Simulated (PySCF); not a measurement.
Gas-phase reaction: 3 AlCl2OH ⇌ 2 AlCl + Al(OH)3 + 4 Cl

Computed with PySCF (xtb for GFN2) and rigid-rotor harmonic-oscillator thermochemistry at 1 bar. † marks an energy on the PBE0/def2-TZVP geometry and frequencies; other levels use their own. CCSD(T) freezes the core. 6-31G* has spherical d functions here. Open shells (unrestricted): Cl (multiplicity 2); the rest are closed-shell singlets. GFN2 has no spin-polarisation term. Spin-orbit splitting is ignored; it lowers the true energy and changes the entropy of Cl. B3LYP is the form with VWN-RPA correlation. AlCl2OH, Al(OH)3: computed as isolated molecules; such fragments, hydroxides, amides, oligomers or adducts are transient or little studied in the gas. CCSD(T) isn't extrapolated to the basis-set limit. Warning, point group unlike the PBE0 one: AlCl2OH (GFN2-xTB).

```
level                ΔH°(298 K), kJ
-------------------  --------------
B3LYP/6-31G*                   1446
B3LYP/def2-TZVP†               1485
CCSD(T)/def2-SVP†              1455
CCSD(T)/def2-TZVPP†               ?
GFN2-xTB                       1765
HF/6-31G*                      1216
M06-2X/def2-TZVP†                 ?
PBE/def2-SVP                      ?
PBE/def2-TZVP†                 1556
PBE0/def2-QZVP†                   ?
PBE0/def2-SVP†                 1563
```

**Question.** Fill in the missing entries.

**Answer.** 
- CCSD(T)/def2-TZVPP†, ΔH°(298 K), kJ: 1525
- M06-2X/def2-TZVP†, ΔH°(298 K), kJ: 1567
- PBE/def2-SVP, ΔH°(298 K), kJ: 1570
- PBE0/def2-QZVP†, ΔH°(298 K), kJ: 1562
